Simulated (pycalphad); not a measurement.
CALPHAD calculation (pycalphad, COST 507 light-alloy database (1999)), 1 atm. The database dates from 1999; later assessments differ in places, in temperatures and in the compounds included. Not assessed as a whole: an extrapolation from subsystems, which can miss ternary compounds. Phase fractions are per mole of atoms.

Give the equilibrium state of Mg-0.5Cu-0.23Fe-0.59Al (at.%) at 1170 K.

liquid, fraction 0.997, with 0.50 Cu, 0.03 Fe, 0.51 Al at.%; bcc, fraction 0.003, with <0.01 Cu, 72.4 Fe, 27.5 Al at.%.

Give the equilibrium state of Mg-0.5Cu-0.23Fe-0.59Al (at.%) at 490 K.

hcp, fraction 0.983, with <0.01 Cu, <0.01 Fe, 0.01 Al at.%; LAVES_C15, fraction 0.011, with 44.1 Cu, no Fe, 22.5 Al at.%; AL2FE, fraction 0.003, with no Cu, 33.3 Fe, 66.7 Al at.%; ordered bcc (B2), fraction 0.003, with <0.01 Cu, 50.2 Fe, 49.8 Al at.%.

Database names, with the compositions (at.%) that they take in these runs: LAVES_C15: Cu 43-45 Mg 33 Al 21-23; AL2FE: Al 67 Fe 33. An entry "none" or "no" means that the model of the phase leaves that element out.
